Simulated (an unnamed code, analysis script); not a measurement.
# LaCo2P2: magnetic anisotropy by several levels

Aim: the energy of LaCo2P2 against the direction of its moments, and how it hangs on mesh and method.

Method: LDA, PAW set soft_2 (files made for PBE), in the unnamed code.

**Measured values to reproduce.**

For LaCo2P2, tetragonal ThCr2Si2-type (polycrystalline, earlier study), “Co-existence of short- and long-range magnetic order in LaCo2P2” (2021, arxiv:2107.02560) quotes earlier work: moment (ordered moment per Co, perpendicular to [001]) 0.44 ± 0.03 μB [Literature value from an earlier neutron study; in-plane direction not resolved by powder …].

Most raw output is cut from this account.

## Step 1: Starting point

The structure is tetragonal, space group I4/mmm (No. 139). The conventional cell has a = 3.800 Å, b = 3.800 Å, c = 11.014 Å, α = 90.00°, β = 90.00°, γ = 90.00°. Nearest to La lie 8 P at 3.15 Å and 8 Co at 3.35 Å. Co has 4 P at 2.20 Å and 4 Co at 2.69 Å and 4 La at 3.35 Å nearest. P has 4 Co at 2.20 Å and 4 La at 3.15 Å nearest. Farther neighbours are not listed.

The cell comes from the Materials Project, a database of computed structures, and the real compound, where it exists, may take another one.

The cell of this run holds 5 atoms, 2 of them with a starting moment; values «a cell» refer to the cell of the run in question.

## Step 2: Collinear start 1: ferro ++

The order that a run ends on hangs on its start, so several orders are typed, some in doubled cells, and the lowest is carried on. The program's own search can turn an unstable start over.

File input.yaml:

```yaml
crystal:
  lattice:
    - [-1.9001893235, 1.9001893235, 5.5070500327]
    - [1.9001893235, -1.9001893235, 5.5070500327]
    - [1.9001893235, 1.9001893235, -5.5070500327]
  atoms:
    - { symbol: La, position: [0.0, 0.0, 0.0] }
    - { symbol: Co, position: [0.75, 0.25, 0.5], spin: 2.0 }
    - { symbol: Co, position: [0.25, 0.75, 0.5], spin: 2.0 }
    - { symbol: P, position: [0.35034909, 0.35034909, 0.0] }
    - { symbol: P, position: [0.64965091, 0.64965091, 0.0] }
magnetization:
  spin_polarized: true
kpoints:
  mp_grid: { grid: [10, 10, 10] }
hamiltonian:
  xc: lda
scf:
  occupations: { method: fermi_dirac, width: 0.05 }
  max_iter: 120
  convergence: { dr2_threshold: 1.0e-08 }
output:
  write_density: true
  write_potential: true
  elf: true
  volumetric_format: npy
```

Run with:

```
$ dft run input.yaml --threads 1 --pin off --max-ram 4096MiB --backend cpu --events-out ev --progress --plain --runs-dir out
```

It took 66 s on 1 thread of Arm Neoverse V1, shared host; peak memory 0.7 GiB.

It ends ferromagnetic, with 0.460 μB on the largest site.

## Step 3: Collinear start 2: antiferro +-

The density is converged from the given moments; the state reached depends on that start.

input.yaml, the sections that differ from step 2:

```yaml
crystal:
  lattice:
    - [-1.9001893235, 1.9001893235, 5.5070500327]
    - [1.9001893235, -1.9001893235, 5.5070500327]
    - [1.9001893235, 1.9001893235, -5.5070500327]
  atoms:
    - { symbol: La, position: [0.0, 0.0, 0.0] }
    - { symbol: Co, position: [0.75, 0.25, 0.5], spin: 2.0 }
    - { symbol: Co, position: [0.25, 0.75, 0.5], spin: -2.0 }
    - { symbol: P, position: [0.35034909, 0.35034909, 0.0] }
    - { symbol: P, position: [0.64965091, 0.64965091, 0.0] }
# magnetization, kpoints, hamiltonian, scf: as in step 2
# output: removed
```

Elapsed: 2.4 min, on 1 thread; peak memory 0.66 GiB.

It ends ferromagnetic, with 0.460 μB on the largest site.

## Step 4: Collinear start 3: antiferro q=(0,0,1/2) +--+

File input.yaml:

```yaml
crystal:
  lattice:
    - [-1.9001893235, 1.9001893235, 5.5070500327]
    - [1.9001893235, -1.9001893235, 5.5070500327]
    - [3.800378647, 3.800378647, -11.0141000654]
  atoms:
    - { symbol: La, position: [0.0, 0.0, 0.0] }
    - { symbol: La, position: [0.0, 0.0, 0.5] }
    - { symbol: Co, position: [0.75, 0.25, 0.25], spin: 2.0 }
    - { symbol: Co, position: [0.75, 0.25, 0.75], spin: -2.0 }
    - { symbol: Co, position: [0.25, 0.75, 0.25], spin: -2.0 }
    - { symbol: Co, position: [0.25, 0.75, 0.75], spin: 2.0 }
    - { symbol: P, position: [0.35034909, 0.35034909, 0.0] }
    - { symbol: P, position: [0.35034909, 0.35034909, 0.5] }
    - { symbol: P, position: [0.64965091, 0.64965091, 0.0] }
    - { symbol: P, position: [0.64965091, 0.64965091, 0.5] }
magnetization:
  spin_polarized: true
kpoints:
  mp_grid: { grid: [10, 10, 5] }
hamiltonian:
  xc: lda
scf:
  occupations: { method: fermi_dirac, width: 0.05 }
  max_iter: 120
  convergence: { dr2_threshold: 1.0e-08 }
```

Elapsed: 4.8 min, on 1 thread; peak memory 1.6 GiB.

It ends antiferromagnetic, with 0.234 μB on the largest site.

## Step 5: Collinear start 4: antiferro q=(0,0,1/2) +-+-

input.yaml: that of step 4 with these lines changed.

```diff
@@ -10,4 +10,4 @@
     - { symbol: Co, position: [0.75, 0.25, 0.75], spin: -2.0 }
-    - { symbol: Co, position: [0.25, 0.75, 0.25], spin: -2.0 }
-    - { symbol: Co, position: [0.25, 0.75, 0.75], spin: 2.0 }
+    - { symbol: Co, position: [0.25, 0.75, 0.25], spin: 2.0 }
+    - { symbol: Co, position: [0.25, 0.75, 0.75], spin: -2.0 }
     - { symbol: P, position: [0.35034909, 0.35034909, 0.0] }
```

It took 4.6 min on 1 thread; peak memory 2.1 GiB.

It ends antiferromagnetic, with 0.229 μB on the largest site.

## Step 6: The collinear states

| typed order | atoms | final state | energy (meV/atom) | largest moment (μB) |
| --- | --- | --- | --- | --- |
| ferro ++ | 5 | ferromagnetic | 0.00 | 0.46 |
| antiferro +- | 5 | ferromagnetic | 0.00 | 0.46 |
| antiferro q=(0,0,1/2) +--+ | 10 | antiferromagnetic | 4.50 | 0.23 |
| antiferro q=(0,0,1/2) +-+- | 10 | antiferromagnetic | 4.58 | 0.23 |

The session goes on from the lowest state with moments found, typed ferro ++.

Spin moment in the atom's sphere by atom:

| atom | spin moment in the atom's sphere (μB) |
| --- | --- |
| La1 | 0.011 |
| Co2 | 0.460 |
| Co3 | 0.460 |
| P4 | 0.008 |
| P5 | 0.008 |

Tables count atoms from 1; parts of the log count from 0.

## Step 7: The same state on a denser mesh

Levels at the Fermi energy are partly filled, so moments and energy differences can hang on the k-mesh, and the state is solved again on a denser one.

input.yaml, the sections that differ from step 5:

```yaml
crystal:
  lattice:
    - [-1.9001893235, 1.9001893235, 5.5070500327]
    - [1.9001893235, -1.9001893235, 5.5070500327]
    - [1.9001893235, 1.9001893235, -5.5070500327]
  atoms:
    - { symbol: La, position: [0.0, 0.0, 0.0] }
    - { symbol: Co, position: [0.75, 0.25, 0.5], spin: 0.46 }
    - { symbol: Co, position: [0.25, 0.75, 0.5], spin: 0.46 }
    - { symbol: P, position: [0.35034909, 0.35034909, 0.0] }
    - { symbol: P, position: [0.64965091, 0.64965091, 0.0] }
kpoints:
  mp_grid: { grid: [14, 14, 14] }
basis:
  ecutwfc: 420.0
checkpoint:
  read: start
  write: ck
  compress: false
  write_wavefunctions: false
  write_every: 100000
# magnetization, hamiltonian, scf: as in step 5
```

Run with:

```
$ dft run input.yaml --threads 4 --pin off --max-ram 16384MiB --backend cpu --events-out ev --progress --plain --runs-dir out
```

It took 24 s on 4 threads; peak memory 1.1 GiB; 91 s of CPU time.

Spin moment in the atom's sphere by atom:

| atom | spin moment in the atom's sphere (μB) |
| --- | --- |
| La1 | 0.010 |
| Co2 | 0.450 |
| Co3 | 0.450 |
| P4 | 0.007 |
| P5 | 0.007 |

The run ends ferromagnetic, with a net moment of 0.948 μB a cell.

The folder named start holds the saved collinear state.

## Step 8: Moments along [001], mesh 10×10×10

Spin–orbit coupling ties the moments to the lattice. One self-consistent run is made for each direction, alike in all else, and the energies are subtracted.

input.yaml, the sections that differ from step 7:

```yaml
crystal:
  lattice:
    - [-1.9001893235, 1.9001893235, 5.5070500327]
    - [1.9001893235, -1.9001893235, 5.5070500327]
    - [1.9001893235, 1.9001893235, -5.5070500327]
  atoms:
    - { symbol: La, position: [0.0, 0.0, 0.0] }
    - { symbol: Co, position: [0.75, 0.25, 0.5], spin: 0.45, spin_axis: [0.0, 0.0, 1.0] }
    - { symbol: Co, position: [0.25, 0.75, 0.5], spin: 0.45, spin_axis: [0.0, 0.0, 1.0] }
    - { symbol: P, position: [0.35034909, 0.35034909, 0.0] }
    - { symbol: P, position: [0.64965091, 0.64965091, 0.0] }
kpoints:
  mp_grid: { grid: [10, 10, 10] }
magnetization:
  noncollinear: true
  spin_orbit: true
output:
  hubbard: { sites: [{ species: Co, l: d }] }
# hamiltonian, scf, basis, checkpoint: as in step 7
```

Run with:

```
$ dft run input.yaml --threads 1 --pin off --max-ram 4096MiB --backend cpu --events-out ev --progress --plain --runs-dir out
```

Elapsed: 4.8 min, on 1 thread; peak memory 1.2 GiB.

It ends ferromagnetic, with 0.455 μB on the largest site. The orbital moment of Co no. 2 has a size of 0.016 μB.

Orbital moment of the d or f shell by atom:

| atom | x (μB) | y (μB) | z (μB) | size |
| --- | --- | --- | --- | --- |
| Co2 | 0.0000 | 0.0000 | 0.0160 | 0.0160 |
| Co3 | 0.0000 | 0.0000 | 0.0160 | 0.0160 |

## Step 9: Moments along [100], mesh 10×10×10

input.yaml, the sections that differ from step 8:

```yaml
crystal:
  lattice:
    - [-1.9001893235, 1.9001893235, 5.5070500327]
    - [1.9001893235, -1.9001893235, 5.5070500327]
    - [1.9001893235, 1.9001893235, -5.5070500327]
  atoms:
    - { symbol: La, position: [0.0, 0.0, 0.0] }
    - { symbol: Co, position: [0.75, 0.25, 0.5], spin: 0.45, spin_axis: [1.0, 0.0, 0.0] }
    - { symbol: Co, position: [0.25, 0.75, 0.5], spin: 0.45, spin_axis: [1.0, 0.0, 0.0] }
    - { symbol: P, position: [0.35034909, 0.35034909, 0.0] }
    - { symbol: P, position: [0.64965091, 0.64965091, 0.0] }
# kpoints, hamiltonian, scf, basis, magnetization, output, checkpoint: as in step 8
```

It took 8.2 min on 1 thread; peak memory 1.7 GiB.

It ends ferromagnetic, with 0.455 μB on the largest site, -0.0823 meV from the first direction. The orbital moment of Co no. 2 has a size of 0.0091 μB.

## Step 10: Moments along [110], mesh 10×10×10

input.yaml, the sections that differ from step 9:

```yaml
crystal:
  lattice:
    - [-1.9001893235, 1.9001893235, 5.5070500327]
    - [1.9001893235, -1.9001893235, 5.5070500327]
    - [1.9001893235, 1.9001893235, -5.5070500327]
  atoms:
    - { symbol: La, position: [0.0, 0.0, 0.0] }
    - { symbol: Co, position: [0.75, 0.25, 0.5], spin: 0.45, spin_axis: [0.707107, 0.707107, 0.0] }
    - { symbol: Co, position: [0.25, 0.75, 0.5], spin: 0.45, spin_axis: [0.707107, 0.707107, 0.0] }
    - { symbol: P, position: [0.35034909, 0.35034909, 0.0] }
    - { symbol: P, position: [0.64965091, 0.64965091, 0.0] }
# kpoints, hamiltonian, scf, basis, magnetization, output, checkpoint: as in step 9
```

Run time: 8.1 min. Hardware: 1 thread; peak memory 1.7 GiB.

It ends ferromagnetic, with 0.455 μB on the largest site, -0.0825 meV from the first direction. The orbital moment of Co no. 2 has a size of 0.0091 μB.

## Step 11: Moments along [001], mesh 14×14×14

The anisotropy is a small difference of large sums over k, so the mesh is changed to 14×14×14.

input.yaml, the sections that differ from step 10:

```yaml
crystal:
  lattice:
    - [-1.9001893235, 1.9001893235, 5.5070500327]
    - [1.9001893235, -1.9001893235, 5.5070500327]
    - [1.9001893235, 1.9001893235, -5.5070500327]
  atoms:
    - { symbol: La, position: [0.0, 0.0, 0.0] }
    - { symbol: Co, position: [0.75, 0.25, 0.5], spin: 0.45, spin_axis: [0.0, 0.0, 1.0] }
    - { symbol: Co, position: [0.25, 0.75, 0.5], spin: 0.45, spin_axis: [0.0, 0.0, 1.0] }
    - { symbol: P, position: [0.35034909, 0.35034909, 0.0] }
    - { symbol: P, position: [0.64965091, 0.64965091, 0.0] }
kpoints:
  mp_grid: { grid: [14, 14, 14] }
# hamiltonian, scf, basis, magnetization, output, checkpoint: as in step 10
```

It took 11 min on 1 thread; peak memory 2.1 GiB.

It ends ferromagnetic, with 0.444 μB on the largest site. The orbital moment of Co no. 2 has a size of 0.016 μB.

The spin–orbit runs not shown (2) differ from those above in the direction alone.

## Step 12: Analysis

Directions (Cartesian, up to a sign that does not matter): [001] = (0, 0, 1); [100] = (1, 0, 0); [110] = (0.707, 0.707, 0).

Energies by direction:

| method | basis | mesh | smearing (eV) | E [001] (meV/cell) | E [100] (meV/cell) | E [110] (meV/cell) | cost of the runs that converged (core minutes) |
| --- | --- | --- | --- | --- | --- | --- | --- |
| self-consistent | PAW | 10x10x10 | 0.05 | 0 | -0.0823 | -0.0825 | 21.11 |
| self-consistent | PAW | 14x14x14 | 0.05 | 0 | -0.1031 | -0.1031 | 44.98 |

Atoms are numbered from 1 in the order of the input (the log counts from 0); those that repeat these sizes, with either sign, are left out. Spin and orbital moments of the d and f shells:

| method | basis | mesh | direction | atom | shell spin along it (μB) | orbital moment along it (μB) |
| --- | --- | --- | --- | --- | --- | --- |
| self-consistent | PAW | 10x10x10 | [001] | Co no. 2 | 0.4422 | 0.016 |
| self-consistent | PAW | 10x10x10 | [100] | Co no. 2 | 0.4429 | 0.0091 |
| self-consistent | PAW | 10x10x10 | [110] | Co no. 2 | 0.4429 | 0.0091 |
| self-consistent | PAW | 14x14x14 | [001] | Co no. 2 | 0.4325 | 0.0162 |
| self-consistent | PAW | 14x14x14 | [100] | Co no. 2 | 0.4335 | 0.0093 |
| self-consistent | PAW | 14x14x14 | [110] | Co no. 2 | 0.4335 | 0.0093 |

## Step 13: Summary of results

| Quantity | Value |
| --- | --- |
| easy direction among those tried, spin–orbit part | [100] and [110] (alike) |
| hardest less easiest direction, mesh 14x14x14 | 0.103 meV a cell of 5 atoms |
| orbital moment of Co no. 2 along its axis, moments [100] | 0.0093 μB |

In words: The easy direction among those tried is [100] and [110], by 0.103 meV a cell against the hardest one tried, on the mesh 14x14x14. The meshes agree on the spin–orbit part's easy direction. E([100]) − E([001]) runs from -0.103 to -0.0823 meV over the levels, while their cost spans 21 to 45 core minutes. The size of the anisotropy is not settled between the levels. These are free energies at a smearing of 0.05 eV; extrapolated to zero smearing, E([001]) − E([100]) on the finest mesh is 0.127 meV in place of 0.103. On Co no. 2 the orbital moment's part along the typed axis, for moments [100], is parallel to the spin, 2.1 % of it; semilocal functionals tend to give orbital moments of 3d atoms too small. The computed spin is that inside the atom's sphere, and the spin state or order of the run can differ from the sample's. Where the measured value is a saturation moment an atom, the cell's net moment is the closer match: 0.474 μB a magnetic atom. Only a few collinear orders of small cells were compared at the start, and the real order can be another. Magnetic dipole terms are not in these energies. Point dipoles of the size of the site spins, for a spherical sample, add -0.0041 meV for «[100]» and -0.0041 meV for «[110]» against «[001]», which leaves the lowest direction as it is. Energies are free energies at a smearing of 0.05 eV, and with partly filled levels differences shift, at times strongly, as the smearing goes to zero.

Comparison with the measured values:

```
        quantity  measured  spin moment (collinear run)  spin plus orbital moment (spin–orbit run)
moment (Co) (μB)      0.44                0.45 (+2.2 %)                              0.45 (+3.3 %)
```

Measured values from arxiv:2107.02560 (2021).

Verdict: For the moment, of the levels listed nearest comes spin moment (collinear run) (+2.2 %) and farthest spin plus orbital moment (spin–orbit run) (+3.3 %). No cell relaxation is part of this session.

[Logs and program files are shortened in this print: banners, set-up blocks, solver, clock and traceback lines can be left out without a mark of their own.]

[Logs are printed without paths, hosts, clocks, repeated set-up lines and the standing remarks that a program may print on its own settings, such as how far it seeks lower states.]

[Hosts, paths, dates, database ids (printed as entryN), source tags and the programs' standing remarks are cut or masked in the printed files.]
